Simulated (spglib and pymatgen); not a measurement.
## YbCu5: a form to analyse

Space group P6/mmm (No. 191); a = b = 4.968 Å, c = 4.084 Å, α = β = 90.00°, γ = 120.00°

```csv
atom,site,symmetry,x,y,z
Yb,1a,6/mmm,0.0000,0.0000,0.0000
Cu,2c,-6m2,0.3333,0.6667,0.0000
Cu,3g,mmm,0.5000,0.5000,0.5000
```

Problem. List the strongest reflections for neutron radiation (λ = 1.5401 Å).

Solution. Simulated powder pattern, neutron, λ = 1.5401 Å (kinematic, ideal powder, no thermal factors, coherent scattering alone; the 30 strongest lines at most, above 1 %, up to 2θ = 90°):

```csv
2θ (°),d (Å),I/Imax (%),hkl
20.62,4.303,1.4,(1 0 -1 0)
21.73,4.084,1.0,(0001)
30.13,2.962,23,(1 0 -1 1)
36.12,2.484,22,(1 1 -2 0)
41.95,2.151,31,(2 0 -2 0)
42.55,2.122,100,(1 1 -2 1)
44.31,2.042,32,(0002)
47.73,1.903,22,(2 0 -2 1)
58.44,1.578,19,(1 1 -2 2)
61.28,1.511,13,(2 1 -3 1)
62.65,1.481,33,(2 0 -2 2)
64.95,1.434,8.1,(3 0 -3 0)
69.37,1.353,46,(3 0 -3 1)
72.78,1.298,5.3,(1 0 -1 3)
76.63,1.242,42,(2 2 -4 0)
80.33,1.194,39,(1 1 -2 3)
82.00,1.174,12,(3 0 -3 2)
84.03,1.150,9.9,(2 0 -2 3)
84.48,1.145,8.9,(3 1 -4 1)
```

Coordinates from mp-1607 of the Materials Project (computed, not measured). Worked out with spglib and pymatgen to 0.01 Å.
